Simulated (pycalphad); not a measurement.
# Mg-Li-Al at 302 °C

Computed with pycalphad from the COST 507 light-alloy database (1999), at 1 atm. These are 1990s assessments: newer ones move some temperatures and phases. Phase fractions are per mole of atoms.

Task: Which three-phase equilibria does the isothermal section hold for x(Li) up to 0.3 and x(Al) up to 0.3?

Result: 
```json
[
 {"three-phase field": "ALLI + bcc + hcp", "corner 1 (Li, Al in at.%)": "50.1, 42.5", "corner 2 (Li, Al in at.%)": "29.0, 0.72", "corner 3 (Li, Al in at.%)": "17.9, 0.76"},
 {"three-phase field": "ALLI + ALMG_GAMMA + hcp", "corner 1 (Li, Al in at.%)": "48.6, 50.6", "corner 2 (Li, Al in at.%)": "none, 41.2", "corner 3 (Li, Al in at.%)": "2.5, 7.4"}
]
```
Found on a grid of 20 by 20 compositions; narrower fields can be missed.

Database names, with the compositions (at.%) that they take in these runs: ALLI: Al 43-51 Li 49 Mg 1-7; ALMG_GAMMA: Mg 59 Al 41. An entry "none" or "no" means that the model of the phase leaves that element out.
